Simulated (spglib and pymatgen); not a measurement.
# Ba$_{3}$AlAs$_{3}$: a form to analyse

Space group Cmce (No. 64); a = 20.033 Å, b = 6.933 Å, c = 13.413 Å, α = 90.00°, β = 90.00°, γ = 90.00°

| atom | site | symmetry | x | y | z |
|---|---|---|---|---|---|
| Ba | 8f | m.. | 0.0000 | 0.1683 | 0.3468 |
| Ba | 16g | 1 | 0.1759 | 0.3124 | 0.1301 |
| Al | 8d | 2.. | 0.0826 | 0.0000 | 0.0000 |
| As | 8f | m.. | 0.0000 | 0.2014 | 0.0953 |
| As | 16g | 1 | 0.3439 | 0.3095 | 0.1172 |

Primitive lattice vectors (Å):
```
10.0167  -3.4667   0.0000
10.0167   3.4667   0.0000
 0.0000   0.0000  13.4128
```

**Question.** Compute the reciprocal basis b1, b2, b3 (a_i·b_j = 2π δ_ij).

**Answer.** rows in 1/Å:
```
 0.3136  -0.9062   0.0000
 0.3136   0.9062   0.0000
 0.0000   0.0000   0.4684
```

Zone volume 0.2663 Å⁻³.

**Question.** How many irreducible k-points remain of a Γ-centred 5×5×3 mesh, with time reversal?

**Answer.** 18 of 75.

The structure is the DFT-relaxed one (GGA, GGA+U or r2SCAN) of Materials Project entry mp-1192376. Worked out with spglib and pymatgen to 0.01 Å.
